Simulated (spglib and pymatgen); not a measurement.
Simulated powder pattern, Fe Kα, λ = 1.93735 Å (kinematic, ideal powder, no thermal factors, no anomalous dispersion; the 14 strongest lines at most, above 1 %, up to 2θ = 90°):

```
2θ (°)  I/Imax (%)
------  ----------
17.37           22
17.84           44
19.55           29
32.20           37
35.40           79
36.13           28
36.34          100
39.69           25
57.22           19
58.86           31
63.08           30
67.37           15
72.61           15
74.91           19
```

Which structure gives this pattern?
A) RbSc(WO4)2, P-3m1 (No. 164), a = b = 5.9365 Å, c = 7.8401 Å, α = β = 90.00°, γ = 120.00°
B) RbY(TeO3)2, Pnma (No. 62), a = 14.0044 Å, b = 6.1446 Å, c = 8.8139 Å, α = β = γ = 90.00°
C) Rb2Te(WO4)3, P31c (No. 159), a = b = 7.4072 Å, c = 12.4951 Å, α = β = 90.00°, γ = 120.00°
D) RbLu(WO4)2, P-3m1 (No. 164), a = b = 6.0500 Å, c = 8.0157 Å, α = β = 90.00°, γ = 120.00°

C, Rb2Te(WO4)3, P31c (No. 159), a = b = 7.4072 Å, c = 12.4951 Å, α = β = 90.00°, γ = 120.00°

Other candidates: RbLu(WO4)2, DFT-relaxed, Materials Project mp-1209269; RbY(TeO3)2, DFT-relaxed, Materials Project mp-1194706; RbSc(WO4)2, DFT-relaxed, Materials Project mp-1209159.

Coordinates from mp-554970 of the Materials Project (computed, not measured). Worked out with spglib and pymatgen to 0.01 Å.
